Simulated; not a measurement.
**Sensitivity of a calculation on Bi₂SeO₂ (I4/mmm, 5 atoms in the cell) to its settings**

```yaml
crystal:
  lattice:
    - [-1.91629, 1.91629, 6.03205]
    - [1.91629, -1.91629, 6.03205]
    - [1.91629, 1.91629, -6.03205]
  atoms:
    - { symbol: Bi, position: [0.35273, 0.35273, 0.00000] }
    - { symbol: Bi, position: [0.64727, 0.64727, 0.00000] }
    - { symbol: Se, position: [0.00000, 0.00000, 0.00000] }
    - { symbol: O, position: [0.25000, 0.75000, 0.50000] }
    - { symbol: O, position: [0.75000, 0.25000, 0.50000] }
```

Base run A: PBE0, default PAW files made with PBE, self-consistent single point.

Its settings: basis.ecutwfc = 30.9 Ry; kpoints.mp_grid.grid = 4 4 4; hamiltonian.xc = pbe0; hamiltonian.pseudopotentials = {kind: paw} (the program's default PAW files); scf.occupations.method = gaussian; scf.occupations.width = 0.0037 Ry.

The starting cell comes from a database of computed structures (which also holds hypothetical and non-ambient phases and stackings), without a prior relaxation at this level. Its lattice was rescaled by a random factor within 2.5 % of one. Spin-orbit coupling is off. In the base run, with a pressure of about 4 GPa the cell is away from its equilibrium volume at this level. The program's pressure includes its estimate of the finite-basis (Pulay) stress.

ΔF is the free energy per atom less that of run A. A dash stands where there is no value to compare (another energy zero or no entropy term, no result, no spin, no clean gap, or a mesh too coarse for one). Total energies depend on the potentials, the functional and any Hubbard or dispersion term, so they are compared only between runs that share all of them.

```json
[
 {"run": "A", "change": "base", "ΔF (meV/atom)": "0.00", "pressure (GPa)": "4.42", "largest force (eV/Å)": "0.428", "gap on the mesh (eV)": "1.890", "k-points": "13"},
 {"run": "B", "change": "hamiltonian.xc: pbe0 → pbe [PBE]", "ΔF (meV/atom)": "–", "pressure (GPa)": "9.11", "largest force (eV/Å)": "1.019", "gap on the mesh (eV)": "0.545", "k-points": "13"},
 {"run": "C", "change": "hamiltonian.xc: pbe0 → hse06 [HSE06]", "ΔF (meV/atom)": "–", "pressure (GPa)": "4.41", "largest force (eV/Å)": "0.440", "gap on the mesh (eV)": "1.240", "k-points": "13"},
 {"run": "D", "change": "kpoints.mp_grid.grid: 4 4 4 → 2 2 2; kpoints.mp_grid.shift: default → 0.5 0.5 0.5", "ΔF (meV/atom)": "96.5", "pressure (GPa)": "5.73", "largest force (eV/Å)": "0.059", "gap on the mesh (eV)": "2.390", "k-points": "3"},
 {"run": "E", "change": "scf.convergence.dr2_threshold: default (1e-07 eV) → 0.001 eV", "ΔF (meV/atom)": "0.00", "pressure (GPa)": "4.42", "largest force (eV/Å)": "0.428", "gap on the mesh (eV)": "1.890", "k-points": "13"},
 {"run": "F", "change": "scf.mixing.preconditioner: default (the program chose none) → kerker; scf.mixing.q_tf: default → 3", "ΔF (meV/atom)": "0.00", "pressure (GPa)": "4.42", "largest force (eV/Å)": "0.428", "gap on the mesh (eV)": "1.890", "k-points": "13"},
 {"run": "G", "change": "scf.mixing.algorithm: default (the program chose MSR1) → broyden", "ΔF (meV/atom)": "0.00", "pressure (GPa)": "4.42", "largest force (eV/Å)": "0.428", "gap on the mesh (eV)": "1.890", "k-points": "13"},
 {"run": "H", "change": "scf.mixing.algorithm: default (the program chose MSR1) → anderson; scf.mixing.beta: default → 0.1", "ΔF (meV/atom)": "0.00", "pressure (GPa)": "4.42", "largest force (eV/Å)": "0.428", "gap on the mesh (eV)": "1.890", "k-points": "13"},
 {"run": "I", "change": "scf.self_checks: default → high", "ΔF (meV/atom)": "0.00", "pressure (GPa)": "4.42", "largest force (eV/Å)": "0.428", "gap on the mesh (eV)": "1.890", "k-points": "13"}
]
```

Run B against A: The pressure goes from 4.42 to 9.11 GPa, the largest force goes from 0.428 to 1.019 eV/Å and the gap on the mesh goes from 1.890 to 0.545 eV.

Run C against A: The pressure hardly changes (4.42 to 4.41 GPa), the largest force goes from 0.428 to 0.440 eV/Å and the gap on the mesh goes from 1.890 to 1.240 eV.

Keys are those of the program.
